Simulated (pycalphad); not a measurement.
An equivalent pycalphad script:

```python
from pycalphad import Database, equilibrium, calculate, variables as v
import numpy as np
db = Database('COST507.tdb')
comps = ['AL', 'ZN', 'VA']
phases = ['FCC_A1', 'HCP_ZN', 'LIQUID']
eq = equilibrium(db, comps, phases, {v.X('ZN'): 0.0074, v.T: np.arange(1100, 349, -20), v.P: 101325, v.N: 1}, output=['HM', 'SM'])
```

Computed with pycalphad from the COST 507 light-alloy database (1999), at 1 atm. These are 1990s assessments: newer ones move some temperatures and phases. Amounts are mole fractions of atoms. Diffusion is slow at the low end, where real alloys seldom reach equilibrium.

Results at three of the temperatures:

```
T = 820.00 K, P = 101325 Pa, N = 1 mol of atoms
G = -31574 J/mol, H = 14542 J/mol, S = 56.24 J/(mol K)  (SER reference)
chemical potentials (J/mol): Al -31331, Zn -64214
phase             fraction      x(Al)      x(Zn)
FCC_A1              1.0000     0.9926     0.0074
```

```
T = 600.00 K, P = 101325 Pa, N = 1 mol of atoms
G = -20177 J/mol, H = 8051 J/mol, S = 47.05 J/(mol K)  (SER reference)
chemical potentials (J/mol): Al -20026, Zn -40384
phase             fraction      x(Al)      x(Zn)
FCC_A1              1.0000     0.9926     0.0074
```

```
T = 520.00 K, P = 101325 Pa, N = 1 mol of atoms
G = -16569 J/mol, H = 5838 J/mol, S = 43.09 J/(mol K)  (SER reference)
chemical potentials (J/mol): Al -16452, Zn -32262
phase             fraction      x(Al)      x(Zn)
FCC_A1              1.0000     0.9926     0.0074
```

Changes of the phase set, refined by bisection:

| T (K) | phases above | phases below |
|---|---|---|
| 930.6 | liquid | fcc + liquid |
| 926.4 | fcc + liquid | fcc |

FCC_A1 is fcc.
